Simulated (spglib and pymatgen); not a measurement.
Space group P2/m (No. 10); a = 5.1540 Å, b = 2.9743 Å, c = 5.1673 Å, α = γ = 90.00°, β = 109.51°

```csv
atom,site,symmetry,x,y,z
Li,1e,2/m,0.5000,0.5000,0.0000
Li,1a,2/m,0.0000,0.0000,0.0000
Cr,1f,2/m,0.0000,0.5000,0.5000
Fe,1g,2/m,0.5000,0.0000,0.5000
O,2m,m,0.2411,0.0000,0.7264
O,2n,m,0.2560,0.5000,0.2723
```

Question: Generate every atomic position in the conventional cell.

Answer: 8 atoms, in fractional coordinates:

```tsv
atom	x	y	z
Li	0.5000	0.5000	0.0000
Li	0.0000	0.0000	0.0000
Cr	0.0000	0.5000	0.5000
Fe	0.5000	0.0000	0.5000
O	0.2411	0.0000	0.7264
O	0.7589	0.0000	0.2736
O	0.2560	0.5000	0.2723
O	0.7440	0.5000	0.7277
```

Structure: Materials Project mp-755048, relaxed with DFT. Worked out with spglib and pymatgen to 0.01 Å.
